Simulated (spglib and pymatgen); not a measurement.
**Cs(Ti3Se4)2 in P-1**

Space group P-1 (No. 2); a = 3.659 Å, b = 10.002 Å, c = 10.021 Å, α = 119.63°, β = 90.00°, γ = 90.02°

```
atom  site  symmetry       x       y       z
----  ----  --------  ------  ------  ------
Cs      1d        -1  0.5000  0.0000  0.0000
Ti      2i         1  0.2521  0.1296  0.6386
Ti      2i         1  0.7480  0.4892  0.1300
Ti      2i         1  0.2518  0.3619  0.4913
Se      2i         1  0.2488  0.6665  0.3337
Se      2i         1  0.7548  0.6940  0.0492
Se      2i         1  0.7538  0.3536  0.3061
Se      2i         1  0.2455  0.0482  0.3549
```

Expand the sites to the full conventional cell.

15 atoms, in fractional coordinates:

```csv
atom,x,y,z
Cs,0.5000,0.0000,0.0000
Ti,0.2521,0.1296,0.6386
Ti,0.7479,0.8704,0.3614
Ti,0.2520,0.5108,0.8700
Ti,0.7480,0.4892,0.1300
Ti,0.2518,0.3619,0.4913
Ti,0.7482,0.6381,0.5087
Se,0.2488,0.6665,0.3337
Se,0.7512,0.3335,0.6663
Se,0.2452,0.3060,0.9508
Se,0.7548,0.6940,0.0492
Se,0.2462,0.6464,0.6939
Se,0.7538,0.3536,0.3061
Se,0.2455,0.0482,0.3549
Se,0.7545,0.9518,0.6451
```

The structure is the DFT-relaxed one (GGA, GGA+U or r2SCAN) of Materials Project entry mp-1229235. (spglib and pymatgen; tolerance 0.01 Å.)
